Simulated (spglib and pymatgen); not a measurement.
## NdGa3Pt: one structure

```yaml
crystal:
  lattice:
    - [-2.09297, 2.09297, 5.38845]
    - [2.09297, -2.09297, 5.38845]
    - [2.09297, 2.09297, -5.38845]
  atoms:
    - { symbol: Nd, position: [0.00000, 0.00000, 0.00000] }
    - { symbol: Ga, position: [0.61474, 0.61474, 0.00000] }
    - { symbol: Ga, position: [0.38526, 0.38526, 0.00000] }
    - { symbol: Ga, position: [0.75000, 0.25000, 0.50000] }
    - { symbol: Pt, position: [0.25000, 0.75000, 0.50000] }
```

Question: Give the reciprocal lattice vectors (with 2π) and the volume of the Brillouin zone.

Answer: rows in 1/Å:
```
0.0000  1.5010  0.5830
1.5010  0.0000  0.5830
1.5010  1.5010  0.0000
```

Zone volume 2.627 Å⁻³.

Question: Reduce the Γ-centred 15×15×15 Monkhorst–Pack mesh by symmetry and time reversal: how many points are left?

Answer: 288 of 3375.

Question: Which high-symmetry points and path would a band plot use?

Answer: This is not unique; one that fits is the path of Hinuma et al. (seekpath, lattice type tI2): Γ–X, X–P, P–N, N–Γ, Γ–M, M–S, S_0–Γ, X–R, G–M.

```tsv
point	k1	k2	k3
Γ	0.0000	0.0000	0.0000
X	0.0000	0.0000	0.5000
P	0.2500	0.2500	0.2500
N	0.0000	0.5000	0.0000
M	0.5000	0.5000	-0.5000
S	0.2877	0.7123	-0.2877
S_0	-0.2877	0.2877	0.2877
R	-0.0754	0.0754	0.5000
G	0.5000	0.5000	-0.0754
```

Structure: Materials Project mp-1220160, relaxed with DFT. (spglib and pymatgen; tolerance 0.01 Å.)
